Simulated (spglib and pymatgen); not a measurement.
```xyz
14
Lattice="6.3048 -2.6676 0.0000 6.3048 2.6676 0.0000 0.0000 0.0000 5.3384" Properties=species:S:1:pos:R:3 pbc="T T T"
Ca     8.2419     0.0000     0.0000
Ca     4.3677     0.0000     0.0000
Ca    10.6726     0.0000     2.6692
Ca     1.9371     0.0000     2.6692
Ru     0.0000     0.0000     0.0000
Ru     6.3048     0.0000     2.6692
O      4.2124     0.0000     2.6692
O      8.3973     0.0000     2.6692
O      2.0924     0.0000     0.0000
O     10.5172     0.0000     0.0000
O      6.3048     1.7013     3.6371
O      6.3048    -1.7013     1.7014
O      6.3048     0.9663     0.9679
O      6.3048    -0.9663     4.3706
```

Problem. Determine the space group and list the independent atoms.

Solution. Orthorhombic, point group mmm, Pearson symbol oS28; the primitive cell holds 14 atoms. Sites, in one of the equivalent choices of origin:

Space group Cmce (No. 64); a = 12.610 Å, b = 5.335 Å, c = 5.338 Å, α = β = γ = 90.00°

```json
[
 {"atom": "Ca", "site": "8d", "symmetry": "2..", "x": "0.3464", "y": "0.0000", "z": "0.0000"},
 {"atom": "Ru", "site": "4a", "symmetry": "2/m..", "x": "0.0000", "y": "0.0000", "z": "0.0000"},
 {"atom": "O", "site": "8d", "symmetry": "2..", "x": "0.1659", "y": "0.0000", "z": "0.0000"},
 {"atom": "O", "site": "8f", "symmetry": "m..", "x": "0.0000", "y": "0.1811", "z": "0.3187"}
]
```

Coordinates from mp-4208 of the Materials Project (computed, not measured). Worked out with spglib and pymatgen to 0.01 Å.
